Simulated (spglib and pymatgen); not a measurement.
A powder of La(PRh)₂ is tetragonal.

Simulated powder pattern, Cu Kα, λ = 1.54184 Å (kinematic, ideal powder, no thermal factors, no anomalous dispersion; the 18 strongest lines at most, above 1 %, up to 2θ = 90°):

| 2θ (°) | I/Imax (%) |
|---|---|
| 23.12 | 7.5 |
| 27.83 | 10 |
| 28.22 | 11 |
| 30.11 | 21 |
| 31.54 | 44 |
| 35.23 | 93 |
| 35.54 | 100 |
| 43.10 | 73 |
| 48.74 | 10 |
| 52.33 | 18 |
| 56.84 | 45 |
| 62.59 | 23 |
| 66.28 | 23 |
| 70.04 | 15 |
| 71.78 | 7.7 |
| 73.90 | 10 |
| 74.09 | 22 |
| 89.57 | 13 |

Question: Index the lines and give the lattice centring and cell parameters.

Answer: Centring P, a = 4.198 Å, b = 4.198 Å, c = 9.616 Å, α = 90.00°, β = 90.00°, γ = 90.00°. Lines: 23.12° (101), 27.83° (003), 28.22° (102), 30.11° (110), 31.54° (111), 35.23° (103), 35.54° (112), 43.10° (200), 48.74° (114), 52.33° (105), 56.84° (213), 62.59° (220), 66.28° (116), 70.04° (215), 71.78° (311), 73.90° (303), 74.09° (312), 89.57° (323). The structure behind the pattern has space group P4/nmm, origin choice 1 (No. 129); the lines alone need not fix it.

The structure is the DFT-relaxed one (GGA, GGA+U or r2SCAN) of Materials Project entry mp-1080183. (spglib and pymatgen; tolerance 0.01 Å.)
